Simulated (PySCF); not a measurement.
Gas-phase reaction: 4 CH₃SiH₂ + C₄H₈ (trans-2-butene) → 4 SiH₄ + 2 C₄H₆ (butadiene)

Energies from PySCF (xtb for GFN2), thermal terms from the rigid-rotor harmonic-oscillator model, ideal gas at 1 bar. † marks an energy on the PBE0/def2-TZVP geometry and frequencies; other levels use their own. Open shells (unrestricted): CH₃SiH₂ (multiplicity 2); the rest are closed-shell singlets. GFN2 has no spin-polarisation term. B3LYP is the form with VWN-RPA correlation. CH₃SiH₂: computed as isolated molecules; such fragments, hydroxides, amides, oligomers or adducts are transient or little studied in the gas.

PBE/def2-TZVP† gives ΔH°(298 K) = -159 kJ.

**Question.** What do PBE0/def2-SVP†, B3LYP/def2-TZVP†, GFN2-xTB give?

**Answer.** PBE0/def2-SVP†: -132 kJ; B3LYP/def2-TZVP†: -224 kJ; GFN2-xTB: -502 kJ. For scale, ΔH°(298 K) is -159 kJ at this level, -213 kJ at ωB97M-V/def2-TZVP†, and runs from -502 to -105 kJ over the 19 levels computed.
